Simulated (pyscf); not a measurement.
`[SiH3][CH2][SiH3]` + `[H]` [doublet] → `[SiH3]` [doublet] + `[CH3][SiH3]` (substitution at C; doublet surface; C–Si broken, C–H formed). Optimised with ωB97X-D3(BJ)/def2-SVP in PySCF. Energies in kJ/mol from the separated reactants.

| level | barrier | reaction energy |
|---|---|---|
| ωB97X-D3(BJ)/def2-TZVP | 111.8 | -55.9 |
| r²SCAN/def2-TZVP | (withheld) | (withheld) |
| B3LYP-D3(BJ)/def2-TZVP | 85.4 | -81.9 |
| PBE0-D3(BJ)/def2-TZVP | 87.3 | -70.1 |
| M06-2X/def2-TZVP | 100.4 | -74.1 |
| HF/def2-TZVP | (withheld) | -75.0 |

Task: What belongs in the gaps?

Result: 
- r²SCAN/def2-TZVP, barrier: 75.4
- r²SCAN/def2-TZVP, reaction energy: -83.1
- HF/def2-TZVP, barrier: 180.7

The functionals in the table span 36.4 kJ/mol in this barrier, from r²SCAN to ωB97X-D3(BJ)/def2-TZVP. The same reactants have a lower exit, to SiH₄ + •H₂C–SiH₃ (barrier +50.1 kJ/mol at ωB97M-D3(BJ)/def2-TZVP, against +104.7 kJ/mol here). One saddle was located; it need not be the lowest between these sides. The angle at the attacked C is 179°.
